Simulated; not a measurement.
Worked example: self-consistent single point of KCdCl3 (Pnma, 20 atoms in the cell) in the unnamed code.

Method: PBEsol, default PAW files made with PBE (plane waves; the unnamed code).

This input was run:

Input for the unnamed code:
```yaml
# KCdCl3
crystal:
  lattice:
    - [7.08294300, 0.00000000, 0.00000000]
    - [0.00000000, 9.99402500, 0.00000000]
    - [0.00000000, 0.00000000, 7.05930100]
  atoms:
    - { symbol: K, position_ang: [3.45435130, 2.49850625, 7.00000287] }
    - { symbol: K, position_ang: [6.99582280, 2.49850625, 3.58894863] }
    - { symbol: K, position_ang: [3.62859170, 7.49551875, 0.05929813] }
    - { symbol: K, position_ang: [0.08712020, 7.49551875, 3.47035237] }
    - { symbol: Cd, position_ang: [0.00000000, 0.00000000, 0.00000000] }
    - { symbol: Cd, position_ang: [3.54147150, 4.99701250, 3.52965050] }
    - { symbol: Cd, position_ang: [0.00000000, 4.99701250, 0.00000000] }
    - { symbol: Cd, position_ang: [3.54147150, 0.00000000, 3.52965050] }
    - { symbol: Cl, position_ang: [0.22169612, 2.49850625, 0.41367504] }
    - { symbol: Cl, position_ang: [3.76316762, 2.49850625, 3.11597546] }
    - { symbol: Cl, position_ang: [6.86124688, 7.49551875, 6.64562596] }
    - { symbol: Cl, position_ang: [3.31977538, 7.49551875, 3.94332554] }
    - { symbol: Cl, position_ang: [2.03988758, 5.36679143, 1.50363111] }
    - { symbol: Cl, position_ang: [5.58135908, 9.62424608, 2.02601939] }
    - { symbol: Cl, position_ang: [5.04305542, 0.36977892, 5.55566989] }
    - { symbol: Cl, position_ang: [1.50158392, 4.62723358, 5.03328161] }
    - { symbol: Cl, position_ang: [5.04305542, 4.62723358, 5.55566989] }
    - { symbol: Cl, position_ang: [1.50158392, 0.36977892, 5.03328161] }
    - { symbol: Cl, position_ang: [2.03988758, 9.62424608, 1.50363111] }
    - { symbol: Cl, position_ang: [5.58135908, 5.36679143, 2.02601939] }
kpoints:
  mp_grid: { grid: [3, 3, 3] }
hamiltonian:
  xc: pbesol
  pseudopotentials: { kind: paw }
scf:
  occupations: { method: gaussian, width: 0.272 eV }
output:
  forces: true
  eigenvalues: true
  stress: true
```

Log, with long lists cut:

```
SCF iter   1: F=—  HF=-51558.556053 eV  |F-HF|=—  |Δ(HF+E_count)|=         —  Δρ=4.55e-3  dr2=1.21e-1  ethr=1.77e-3  ⟨swp⟩=8.4  Hψ=3990  notcnv=0
all-band conjugate gradients solve this SCF's bands
preconditioner: auto → Resta (q_TF=auto, 2.342 Å⁻¹)
SCF iter   2: F=—  HF=-51558.525825 eV  |F-HF|=—  |Δ(HF+E_count)|=   3.02e-2  Δρ=1.92e-3  dr2=2.19e-2  ethr=6.03e-5  ⟨swp⟩=3.0  Hψ=1881  notcnv=0
   [... lines left out ...]
SCF iter   4: F=—  HF=-51558.520874 eV  |F-HF|=—  |Δ(HF+E_count)|=   2.90e-4  Δρ=1.36e-4  dr2=9.88e-5  ethr=2.68e-7  ⟨swp⟩=2.1  Hψ=1300  notcnv=0
SCF iter   5: F=—  HF=-51558.521567 eV  |F-HF|=—  |Δ(HF+E_count)|=   6.93e-4  Δρ=3.29e-5  dr2=7.24e-6  ethr=4.94e-8  ⟨swp⟩=2.0  Hψ=1291  notcnv=0
SCF iter   6: F=—  HF=-51558.521576 eV  |F-HF|=—  |Δ(HF+E_count)|=   9.09e-6  Δρ=1.27e-5  dr2=9.09e-7  ethr=3.62e-9  ⟨swp⟩=2.0  Hψ=1483  notcnv=0
SCF iter   7: F=-51558.521576 eV  HF=-51558.521576 eV  |F-HF|=5.01e-9  |Δ(HF+E_count)|=   2.38e-7  Δρ=2.48e-6  dr2=6.26e-8  ethr=5.00e-11  ⟨swp⟩=10.8  Hψ=5134  notcnv=0
SCF 1 converged in 7 iterations: F = -51558.521576 eV  dr2 = 6.26e-8
Free energy (F): -51558.521576 eV
Internal energy: -51558.521576 eV  (E = F + TS)
E sigma→0 (E₀):  -51558.521576 eV
Fermi energy:    5.156973 eV
--- Forces (eV/Å), atoms counted from 1 ---
  atom   1  K     -0.21760921     0.00000000     0.10617394
  atom   2  K     -0.21760921     0.00000000    -0.10617394
  atom   3  K      0.21760921     0.00000000    -0.10617394
  atom   4  K      0.21760921    -0.00000000     0.10617394
  atom   5  Cd    -0.00000000     0.00000000    -0.00000000
  atom   6  Cd    -0.00000000    -0.00000000    -0.00000000
  atom   7  Cd    -0.00000000     0.00000000     0.00000000
  atom   8  Cd     0.00000000    -0.00000000     0.00000000
  atom   9  Cl    -0.04747324     0.00000000     0.28455054
   [... lines left out ...]
  atom  20  Cl    -0.01284726    -0.00778972     0.10914924
--- Stress (GPa, compression-positive) ---
        2.288530       0.000000      -0.000000
        0.000000       2.786794       0.000000
       -0.000000       0.000000       2.444884
  P = ⅓ Tr σ = 2.5067 GPa (25.067 kbar)
  The stress holds the Pulay correction. Without it, at fixed plane waves, as pw.x and ABINIT print it: P = 2.4956 GPa
```

The run converged in 7 iterations. For comparison: a first run was changed to give this one (lattice scaled by 0.985), and from it to this one the free energy goes up by 10.6 meV/atom, the pressure goes from 0.52 to 2.51 GPa, the largest force goes from 0.224 to 0.288 eV/Å and the gap on the mesh goes from 2.316 to 2.417 eV.

The starting cell was generated: these elements placed on a structure prototype, without a prior relaxation; it need not be a known phase or ordering of this composition. For this run, on top of that: lattice scaled by 0.985. The unnamed code's pressure includes its estimate of the finite-basis (Pulay) stress.
